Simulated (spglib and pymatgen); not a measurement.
Space group I-43d (No. 220); a = 10.5027 Å, b = 10.5027 Å, c = 10.5027 Å, α = 90.00°, β = 90.00°, γ = 90.00°

| atom | site | symmetry | x | y | z |
|---|---|---|---|---|---|
| Ge | 12b | -4.. | 0.1250 | 0.5000 | 0.2500 |
| Sb | 16c | .3. | 0.1539 | 0.1539 | 0.1539 |
| O | 48e | 1 | 0.0336 | 0.3796 | 0.1787 |

Q: Which lines does a powder of this crystal give with Co Kα radiation (λ = 1.79026 Å)?

A: Simulated powder pattern, Co Kα, λ = 1.79026 Å (kinematic, ideal powder, no thermal factors, no anomalous dispersion; the 30 strongest lines at most, above 1 %, up to 2θ = 90°):

```csv
2θ (°),d (Å),I/Imax (%),hkl
24.10,4.288,51,(211)
27.90,3.713,2.1,(220)
31.27,3.321,78,(310)
37.19,2.807,100,(321)
39.87,2.626,14,(400)
44.81,2.348,3.4,(420)
47.13,2.239,3.0,(332)
49.36,2.144,28,(422)
51.52,2.060,8.8,(510)+(431)
55.66,1.918,16,(521)
57.65,1.857,2.4,(440)
59.60,1.801,14,(530)
63.39,1.704,30,(532)+(611)
65.24,1.661,5.9,(620)
67.06,1.621,19,(541)
70.63,1.549,15,(631)
72.38,1.516,6.0,(444)
74.12,1.485,15,(543)+(710)
75.84,1.456,3.1,(640)
77.55,1.429,5.8,(552)+(721)
79.25,1.403,8.7,(642)
84.30,1.334,5.6,(651)+(732)
85.97,1.313,1.3,(800)
87.64,1.293,8.8,(741)
```

Coordinates from mp-1201722 of the Materials Project (computed, not measured). (spglib and pymatgen; tolerance 0.01 Å.)
